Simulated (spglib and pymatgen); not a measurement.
# NaNi₂H₃(SeO₅)₂ in Cm

Space group Cm (No. 8); a = 8.9816 Å, b = 6.3863 Å, c = 7.6137 Å, α = γ = 90.00°, β = 115.01°

```tsv
atom	site	symmetry	x	y	z
Na	2a	m	0.0012	0.5000	0.0014
Ni	4b	1	0.2531	0.2481	0.4999
H	2a	m	0.3168	0.0000	0.2826
H	2a	m	0.1929	0.5000	0.7264
H	2a	m	0.0160	0.5000	0.5120
Se	2a	m	0.0891	0.0000	0.7938
Se	2a	m	0.4143	0.5000	0.2080
O	2a	m	0.3530	0.0000	0.4240
O	2a	m	0.1546	0.5000	0.5840
O	2a	m	0.2362	0.0000	0.0148
O	2a	m	0.2669	0.5000	0.9864
O	2a	m	0.1849	0.0000	0.6406
O	2a	m	0.3167	0.5000	0.3596
O	4b	1	0.4718	0.2843	0.7513
O	4b	1	0.0311	0.2161	0.2510
```

Problem. Decompose the zone-centre vibrations into irreducible representations and say which are IR or Raman active.

Solution. Point group m, 18 atoms in the primitive cell, 54 modes. Γ = 33A' + 21A''. Acoustic: 2A' + A''. IR active: 31A' + 20A''. Raman active: 31A' + 20A''. Silent: none. (Labels as in phonopy's character tables, standard setting.)

The structure is the DFT-relaxed one (GGA, GGA+U or r2SCAN) of Materials Project entry mp-1221027. (spglib and pymatgen; tolerance 0.01 Å.)
